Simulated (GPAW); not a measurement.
# A GW chain in GPAW: BTe (GaSe-type monolayer), part 2 of 2

How does a plane-wave GW calculation on BTe (GaSe-type monolayer) run from the first input to the gap?

GPAW 26.7.0; PBE and many-body steps on it, plane waves. Known limits of the many-body steps: not at the basis limit; no spin-orbit coupling.

So far. Step 3 (Ground state): The gap is indirect, with the least direct gap 0.86 eV higher. Step 4 (Empty states on the mesh, 9×9×1 mesh, 267 bands): On this mesh the gap is 1.519 eV.

## 5. Screening and self-energy, 9×9×1 mesh, 119 bands, screening to 48 eV

Now the one-shot GW correction: screening in the RPA, then the self-energy of the levels asked for.

This step: G0W0 on PBE, plane waves, PAW.

run.py

```python
import json
import numpy as np
from gpaw.mpi import world
from gpaw.response.g0w0 import G0W0

gw = G0W0('full.gpw',
    filename='gw',
    kpts=[0, 6],
    bands=(7, 11),
    ecut=48,
    nbands=119,
    truncation='2D',
    integrate_gamma='sphere',
    q0_correction=True,
    frequencies={'type': 'nonlinear', 'domega0': 0.15, 'omega2': 15.0},
    eta=0.1,
    nblocksmax=True)
gw.calculate()
res = {mode: {k: v for k, v in r.items() if k != 'sigma_eskwn'}
       for mode, r in gw.all_results.items()}

if world.rank == 0:
    with open('result.json', 'w') as f:
        json.dump(res, f, default=lambda x: x.tolist())
```

Command:

```sh
$ mpirun -n 4 gpaw python run.py
```

Numbers of over 12 decimals in the logs are rounded to 6 here.

The log of the run:

```text
Using integrator: PointIntegrator
NonLinearFrequencyDescriptor(from 0.000 to 58.382 eV, 150 points)
Nonperiodic BCs:  [False False  True]
Using integrator: PointIntegrator
NonLinearFrequencyDescriptor(from 0.000 to 58.382 eV, 150 points)
Nonperiodic BCs:  [False False  True]
Applying analytical 2D correction to W:
    Evaluating Gamma point contribution to W on a 17x17x1 grid
  ___  _ _ _
 |   || | | |
 | | || | | |
 |__ ||_____|
 |___|

BZ k-points: Symmetries present (total): 12

  [... matrices ...]
81 k-points: 9 x 9 x 1 Monkhorst-Pack grid
12 k-points in the irreducible part of the Brillouin zone
       k-points in crystal coordinates                weights
   0:     0.00000000    0.00000000    0.00000000          1/81
   1:     0.11111111    0.00000000    0.00000000          6/81
   2:     0.22222222   -0.11111111    0.00000000          6/81
   3:     0.22222222    0.00000000    0.00000000          6/81
   4:     0.33333333   -0.11111111    0.00000000         12/81
   5:     0.33333333    0.00000000    0.00000000          6/81
   6:     0.33333333    0.33333333    0.00000000          2/81
   7:     0.44444444   -0.22222222    0.00000000          6/81
   8:     0.44444444   -0.11111111    0.00000000         12/81
   9:     0.44444444    0.00000000    0.00000000          6/81
          ...
  11:     0.44444444    0.44444444    0.00000000          6/81

Distributing spins, k-points and bands (1 x 2 x 4) over 1 process
Number of blocks: 4

Quasi particle states:
k-points (IBZ indices): [0, 6]
Band range: (7, 11)
  [... matrices ...]
Computational parameters:
Plane wave cut-off: 48 eV
Number of bands: 119
Coulomb cutoff: 2D
Broadening: 0.1 eV

fxc modes: GW
Kernel: RPA
Using full-frequency real axis integration
Summing all q:

Calculating screened Coulomb potential
2D Coulomb truncation
NonLinearFrequencyDescriptor(from 0.000 to 58.382 eV, 150 points)
Removing empty qpoint cache files...

Calculating chi0 body with:
    Ground state adapter containing:
    Number of spins: 1
    Number of kpoints: 81
    Number of irreducible kpoints: 12
    Number of completely occupied states: 9
    Number of partially occupied states: 9
    Occupied states memory: 5.087219 M / cpu

    Linear response parametrization:
    q_c: [0.0, 0.0, 0.0]
    Number of frequency points: 150
    Planewave cutoff: 48.0
    Number of bands: 119
    Number of planewaves: 101
    Broadening (eta): 0.1
    comm.size: 4
    kncomm.size: 1
    blockcomm.size: 4

    Memory estimate of potentially large arrays:
        chi0_wGG: 5.837059 M / cpu
Integrating chi0 body.

Symmetries of q_c:
    Direct symmetries (Uq -> q): 12
    Indirect symmetries (TUq -> q): 12
In total 24 allowed symmetries.

  [... matrices ...]
12 groups of equivalent kpoints. 85.185185% reduction.

Integral kind: spectral function
Integrating chi0 head and wings.

Symmetries of q_c:
    Direct symmetries (Uq -> q): 12
    Indirect symmetries (TUq -> q): 12
In total 24 allowed symmetries.

  [... matrices ...]
12 groups of equivalent kpoints. 85.185185% reduction.

Integral kind: spectral function wings

Calculating chi0 body with:
    Ground state adapter containing:
    Number of spins: 1
    Number of kpoints: 81
    Number of irreducible kpoints: 12
    Number of completely occupied states: 9
    Number of partially occupied states: 9
[... the further q-points ...]

Results:
f:      Occupation numbers
eps:     KS-eigenvalues [eV]
vxc:     KS vxc [eV]
exx:     Exact exchange [eV]
sigma:   Self-energies [eV]
dsigma:  Self-energy derivatives
Z:       Renormalization factors
qp:      QP-energies [eV]

k-point 0 (0): (0.000, 0.000, 0.000)                GW
band       f     eps     vxc     exx   sigma  dsigma       Z      qp
                                                                   GW
   7   1.000   1.035 -15.073 -16.065   0.912  -0.275   0.784   0.972
   8   1.000   1.035 -15.073 -16.065   0.912  -0.275   0.784   0.972
   9   0.000   3.411 -14.212  -9.449  -3.313  -0.300   0.769   4.526
  10   0.000   3.810 -13.691  -9.252  -3.056  -0.300   0.769   4.874

k-point 1 (6): (0.333, 0.333, 0.000)                GW
band       f     eps     vxc     exx   sigma  dsigma       Z      qp
                                                                   GW
   7   1.000  -2.093 -13.113 -15.955   2.156  -0.359   0.736  -2.597
   8   1.000  -0.152 -13.783 -15.959   1.597  -0.296   0.772  -0.600
   9   0.000   2.554 -10.677  -6.792  -2.968  -0.279   0.782   3.271
  10   0.000   4.724 -11.596  -7.138  -3.406  -0.306   0.766   5.530
```

It took 2.9 min on 4 MPI ranks of Arm Neoverse V1, shared host; peak memory 2.1 GiB; 12 min of CPU time.

Numbers from this step:

* G0W0 gap on the points computed: 2.299 eV
* least direct G0W0 gap on the computed points: 3.554 eV
* Z at the valence top: 0.7842
* Z at the conduction bottom: 0.7821
* starting gap on the mesh: 1.519 eV
* k of the valence top: 0, 0, 0
* k of the conduction bottom: 0.3333, 0.3333, 0

The gap on the mesh goes from 1.52 eV to 2.30 eV, a correction of +0.78 eV.

Limits: finite bands, cutoff and mesh; no spin-orbit coupling. v1 is the top filled band, c1 the lowest empty one. Levels before and after the correction, in eV, zero at the valence-band top of each column:

|  | conduction bottom | valence top |
| --- | --- | --- |
| Kohn-Sham | 1.52 | 0.00 |
| G0W0 | 2.30 | 0.00 |

|  | level | energy (eV) |
| --- | --- | --- |
| Kohn-Sham | Γ v2-v1 | 0.000 |
| Kohn-Sham | Γ c1 | 2.376 |
| Kohn-Sham | Γ c2 | 2.775 |
| Kohn-Sham | (0.333 0.333 0) v2 | -3.127 |
| Kohn-Sham | (0.333 0.333 0) v1 | -1.187 |
| Kohn-Sham | (0.333 0.333 0) c1 | 1.519 |
| Kohn-Sham | (0.333 0.333 0) c2 | 3.689 |
| G0W0 | Γ v2-v1 | 0.000 |
| G0W0 | Γ c1 | 3.554 |
| G0W0 | Γ c2 | 3.901 |
| G0W0 | (0.333 0.333 0) v2 | -3.569 |
| G0W0 | (0.333 0.333 0) v1 | -1.572 |
| G0W0 | (0.333 0.333 0) c1 | 2.299 |
| G0W0 | (0.333 0.333 0) c2 | 4.558 |

## 6. Where the time went

Times are wall times on 4 MPI ranks of Arm Neoverse V1, shared host, good to a factor of about two.

| step | time | share | memory (GiB) |
| --- | --- | --- | --- |
| relaxation | 50 s | 10 % | 1.1 |
| ground state | 13 s | 3 % | 0.83 |
| empty states on the mesh | 4.2 min | 51 % | 1.5 |
| screening and self-energy | 2.9 min | 36 % | 2.1 |

## 7. Results

- PBE gap: 1.52 eV, indirect
- G0W0 gap on the mesh: 2.30 eV
- GW settings: 9×9×1 mesh, 119 bands, screening to 48 eV, full frequency, Hilbert transform
- known limits: not at the basis limit; no spin-orbit coupling

What this shows: G0W0 moves the gap on the mesh from 1.52 eV to 2.30 eV (+0.78 eV), with Z of 0.78 and 0.78 at the edges. Only 2 of the mesh's irreducible points were corrected, so a valley elsewhere could overtake. Bands and cutoff are finite, so the gap is not at the basis limit. The miss can reach some tenths of an eV and take either sign; the mesh is an error of its own. These stock PAW sets were not made for GW; the filled d or f shell of Te lies in the frozen core, which bears on start and correction. In the G0W0 run levels were corrected at 2 k points alone, so a gap called «on the mesh» is the least over those, and an edge elsewhere would be missed. The many-body steps are scalar-relativistic: spin-orbit coupling is not in them.

[Paths, hosts, dates, memory and timing lines, banners, echoed tables and standing remarks are left out of the program output.]

[Logs are printed without paths, hosts, clocks, repeated set-up lines and the standing remarks that a program may print on its own settings, such as how far it seeks lower states.]

[Runs of the session that timed out or met a known fault of the program may be left out.]

[Hosts, paths, dates, database ids (printed as entryN), source tags and the programs' standing remarks are cut or masked in the printed files.]
